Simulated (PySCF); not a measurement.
Gas-phase reaction: H₂S + 5 O → SO₃ + H₂O₂

Computed with PySCF and rigid-rotor harmonic-oscillator thermochemistry at 1 bar. The comparison is the NASA 1993 polynomial table, which mixes measured and estimated data. † marks an energy on the PBE0/def2-TZVP geometry and frequencies. CCSD(T) freezes the core. Open shells (unrestricted): O (multiplicity 3); the rest are closed-shell singlets. Spin-orbit splitting is ignored; it lowers the true energy and changes the entropy of O. CCSD(T) isn't extrapolated to the basis-set limit.

| level | ΔH°(298 K), kJ |
|---|---|
| table | -1757.4 |
| BLYP/def2-TZVP† | … |
| CCSD(T)/def2-SVP† | -1332.5 |
| CCSD(T)/def2-TZVPP† | … |
| HF/def2-TZVP† | -555.4 |
| PBE0/def2-QZVP† | -1728.0 |
| ωB97X-V/def2-TZVP† | … |

**Question.** What belongs in the gaps?

**Answer.** 
- BLYP/def2-TZVP†, ΔH°(298 K), kJ: -1798.9
- CCSD(T)/def2-TZVPP†, ΔH°(298 K), kJ: -1629.5
- ωB97X-V/def2-TZVP†, ΔH°(298 K), kJ: -1727.9
